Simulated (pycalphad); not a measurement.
CALPHAD calculation (pycalphad, COST 507 light-alloy database (1999)), 1 atm. The data set is of 1999 and partly superseded. Diffusion is slow at the low end, where real alloys seldom reach equilibrium.

**Question.** How does the equilibrium phase assembly of Al-0.99Ti (at.%) change on cooling from 1577 °C to 227 °C?

**Answer.** 
```tsv
T (°C)	phases above	phases below
936.5	liquid	AL3M_D022 + liquid
664.9	AL3M_D022 + liquid	AL3M_D022 + fcc
```
Changes were sought between steps of 25 K, so a narrower field can be missed.

Database names, with the compositions (at.%) that they take in these runs: AL3M_D022: Al 75 Ti 25.
